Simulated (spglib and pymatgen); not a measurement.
A powder of Rb₂MoBr₆ is cubic.

Simulated powder pattern, Ag Kα, λ = 0.560885 Å (kinematic, ideal powder, no thermal factors, no anomalous dispersion; the 18 strongest lines at most, above 1 %, up to 2θ = 30°):

```json
[
 {"2θ (°)": "5.28", "I/Imax (%)": "25"},
 {"2θ (°)": "6.10", "I/Imax (%)": "7.4"},
 {"2θ (°)": "8.63", "I/Imax (%)": "9.1"},
 {"2θ (°)": "10.12", "I/Imax (%)": "8.4"},
 {"2θ (°)": "10.57", "I/Imax (%)": "100"},
 {"2θ (°)": "12.21", "I/Imax (%)": "93"},
 {"2θ (°)": "13.66", "I/Imax (%)": "3.5"},
 {"2θ (°)": "14.97", "I/Imax (%)": "4.2"},
 {"2θ (°)": "15.89", "I/Imax (%)": "8.0"},
 {"2θ (°)": "17.31", "I/Imax (%)": "71"},
 {"2θ (°)": "18.11", "I/Imax (%)": "6.7"},
 {"2θ (°)": "20.32", "I/Imax (%)": "49"},
 {"2θ (°)": "21.24", "I/Imax (%)": "26"},
 {"2θ (°)": "21.90", "I/Imax (%)": "5.0"},
 {"2θ (°)": "22.96", "I/Imax (%)": "2.7"},
 {"2θ (°)": "24.57", "I/Imax (%)": "12"},
 {"2θ (°)": "26.81", "I/Imax (%)": "20"},
 {"2θ (°)": "27.52", "I/Imax (%)": "34"}
]
```

Q: What lattice and cell parameters give these lines?

A: With 1/d² = (h² + k² + l²)/a², the values of sin²θ stand in the ratios 3 : 4 : 8 : 11 : 12 : 16 : 20 : 24 : 27 : 32 : 35 : 44 : 48 : 51 : 56 : 64 : 76 : 80. Centring F, a = b = c = 10.5447 Å, α = β = γ = 90.00°. Lines: 5.28° (111), 6.10° (200), 8.63° (220), 10.12° (311), 10.57° (222), 12.21° (400), 13.66° (420), 14.97° (422), 15.89° (511)+(333), 17.31° (440), 18.11° (531), 20.32° (622), 21.24° (444), 21.90° (551)+(711), 22.96° (642), 24.57° (800), 26.81° (662), 27.52° (840). The structure behind the pattern has space group Fm-3m (No. 225); the lines alone need not fix it.

Coordinates from mp-1205757 of the Materials Project (computed, not measured). Analysis: spglib and pymatgen, 0.01 Å.
